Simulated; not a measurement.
Unnamed-code run on P (Cm, 4 atoms in the cell): self-consistent single point.

Computed with PBE (plane waves, PAW; the unnamed code).

```yaml
crystal:
  lattice:
    - [1.64672, -5.21380, 0.00000]
    - [1.64672, 5.21380, 0.00000]
    - [0.00000, 0.00000, 4.35810]
  atoms:
    - { symbol: P, position: [0.10170, 0.89830, 0.93087] }
    - { symbol: P, position: [0.39830, 0.60170, 0.41940] }
    - { symbol: P, position: [0.60170, 0.39830, 0.58060] }
    - { symbol: P, position: [0.89830, 0.10170, 0.08060] }
```

Reference input (self-consistent single point, DFT, PBE, plane waves, default PAW files): basis.ecutwfc = 420 eV; kpoints.mp_grid.grid = 8 8 6; hamiltonian.xc = pbe; hamiltonian.pseudopotentials = {kind: paw} (the program's default PAW files); scf.occupations.method = fermi_dirac; scf.occupations.width = 0.05 eV. This run's input differs from it in these lines:

Input for the unnamed code:
```diff
@@ -14,3 +14,3 @@
 kpoints:
-  mp_grid: { grid: [8, 8, 6] }
+  mp_grid: { grid: [13, 13, 10] }
 hamiltonian:
@@ -19,3 +19,3 @@
 scf:
-  occupations: { method: fermi_dirac, width: 0.05 }
+  occupations: { method: cold, width: 0.01 }
 output:
```

Log, with long lists cut:

```
SCF iter   1: F=—  HF=-3022.625650 eV  |F-HF|=—  |Δ(HF+E_count)|=         —  Δρ=2.16e-3  dr2=2.03e-3  ethr=1.77e-3  ⟨swp⟩=8.5  Hψ=50548  notcnv=0
all-band conjugate gradients solve this SCF's bands
preconditioner: auto → none
SCF iter   2: F=—  HF=-3022.625198 eV  |F-HF|=—  |Δ(HF+E_count)|=   4.52e-4  S|Δr|=    0.00e0  Δρ=1.05e-3  dr2=5.19e-4  ethr=1.01e-5  ⟨swp⟩=3.4  Hψ=19721  notcnv=0
   [... lines left out ...]
SCF iter   6: F=—  HF=-3022.625264 eV  |F-HF|=—  |Δ(HF+E_count)|=   1.23e-7  S|Δr|=    0.00e0  Δρ=1.61e-5  dr2=4.83e-7  ethr=1.15e-8  ⟨swp⟩=2.1  Hψ=10215  notcnv=0
SCF iter   7: F=—  HF=-3022.625264 eV  |F-HF|=—  |Δ(HF+E_count)|=   1.22e-7  S|Δr|=    0.00e0  Δρ=7.57e-6  dr2=1.02e-7  ethr=5.00e-10  ⟨swp⟩=4.8  Hψ=36565  notcnv=0
SCF iter   8: F=-3022.625264 eV  HF=-3022.625264 eV  |F-HF|=8.29e-9  |Δ(HF+E_count)|=   2.92e-8  S|Δr|=    0.00e0  Δρ=2.58e-6  dr2=1.07e-8  ethr=5.00e-10  ⟨swp⟩=5.0  Hψ=23200  notcnv=0
SCF 1 converged in 8 iterations: F = -3022.625264 eV  dr2 = 1.07e-8
Stability not checked (fill_not_monotonic)
Free energy (F): -3022.625264 eV
Internal energy: -3022.625254 eV  (E = F + TS)
E sigma→0 (E₀):  -3022.625261 eV
Entropy (-TS):   -0.000010 eV (-0.002 meV/atom)
Fermi energy:    7.899363 eV
--- Forces (eV/Å), atoms counted from 1 ---
  atom   1  P     -0.00000000    -0.25207574    -0.51392487
  atom   2  P      0.00000000     0.25795959     0.23431584
  atom   3  P      0.00000000    -0.25570060     0.36947307
  atom   4  P      0.00000000     0.24981561    -0.08986401
--- Stress (GPa, compression-positive) ---
        2.920569       0.000000       0.000000
        0.000000       4.335579       0.619947
        0.000000       0.619947       1.674006
  P = ⅓ Tr σ = 2.9767 GPa (29.767 kbar)
  The stress holds the Pulay correction. Without it, at fixed plane waves, as pw.x and ABINIT print it: P = 2.9545 GPa
```

The run converged in 8 iterations. Against the reference run the free energy is nearly the same (within 1 meV/atom), the pressure moves little (2.99 to 2.98 GPa) and the largest force goes from 0.561 to 0.572 eV/Å.

The starting cell has typed, rounded lattice constants, without a prior relaxation at this level. Its lattice was rescaled by up to half a per cent. One atom was moved a little off its site on purpose. The unnamed code's pressure includes its estimate of the finite-basis (Pulay) stress.
